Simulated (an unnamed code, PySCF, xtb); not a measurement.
Bonds broken one at a time in the series acetyl-X. Isolated molecules, 0 K electronic values unless said otherwise. One relaxed conformer stands for each flexible species; it need not be the lowest. Strings in code marks are SMILES.

Quantity: homolytic bond dissociation enthalpy at 298 K (no spin–orbit term), in kJ/mol. The restricted reference of `CC(=O)C=O` is unstable towards unrestricted orbitals. Thermal and zero-point terms are GFN2-xTB rigid-rotor harmonic values (xtb).

Level 1: PBE/6-31G* // PBE-D3(BJ)/def2-TZVP (PySCF)
Level 2: SVWN5/6-31G* // PBE-D3(BJ)/def2-TZVP (PySCF)
Level 3: HF/3-21G // PBE-D3(BJ)/def2-TZVP (PySCF)
Level 4: HF/cc-pVTZ // PBE-D3(BJ)/def2-TZVP (unnamed code)

```tsv
species	level 1	level 2	level 3	level 4
C–C bond of `CC(=O)O` (O–C–O–H torsion 0°), giving `O=[C]O` (O–C–O–H torsion 0°) and `[CH3]`	401.2	(withheld)	304.8	291.4
C–C bond of `CC(=O)[SeH]` (O–C–Se–H torsion 0°), giving `O=[C][SeH]` (O–C–Se–H torsion 180°) and `[CH3]`	339.2	418.3	(withheld)	216.3
C–C bond of `CC(=O)C=O` (O–C–C–O torsion 180°), giving `O=[C]C=O` and `[CH3]`	331.9	(withheld)	243.3	252.2
```

Fill in the missing entries.


- C–C bond of `CC(=O)O` (O–C–O–H torsion 0°), giving `O=[C]O` (O–C–O–H torsion 0°) and `[CH3]`, level 2: 477.8
- C–C bond of `CC(=O)[SeH]` (O–C–Se–H torsion 0°), giving `O=[C][SeH]` (O–C–Se–H torsion 180°) and `[CH3]`, level 3: 236.1
- C–C bond of `CC(=O)C=O` (O–C–C–O torsion 180°), giving `O=[C]C=O` and `[CH3]`, level 2: 399.8
